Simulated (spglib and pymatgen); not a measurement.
```cif
data_H8Ge4O16Sr4
_chemical_formula_sum 'Sr4 Ge4 H8 O16'
_space_group_name_H-M_alt 'I-42d'
_space_group_IT_number 122
_space_group_name_Hall 'I -4 2bw'
_cell_length_a 7.42621
_cell_length_b 7.42621
_cell_length_c 6.80227
_cell_angle_alpha 90.000
_cell_angle_beta 90.000
_cell_angle_gamma 90.000
loop_
_atom_site_label
_atom_site_type_symbol
_atom_site_symmetry_multiplicity
_atom_site_Wyckoff_symbol
_atom_site_fract_x
_atom_site_fract_y
_atom_site_fract_z
_atom_site_occupancy
Sr1 Sr 4 b 0.00000 0.00000 0.50000 1
Ge1 Ge 4 a 0.00000 0.00000 0.00000 1
H1 H 8 d 0.25000 0.32759 0.37500 1
O1 O 16 e 0.08811 0.32965 0.40754 1
```

Problem. How many optical modes are there at Γ, of which symmetry, and which show in IR and Raman spectra?

Solution. Point group -42m, 16 atoms in the primitive cell, 48 modes. Γ = 4A1 + 5A2 + 6B1 + 7B2 + 13E. Acoustic: B2 + E. IR active: 6B2 + 12E. Raman active: 4A1 + 6B1 + 6B2 + 12E. Silent: 5A2. (Labels as in phonopy's character tables, standard setting.)

The structure is the DFT-relaxed one (GGA, GGA+U or r2SCAN) of Materials Project entry mp-23884. By spglib and pymatgen, symprec 0.01 Å.
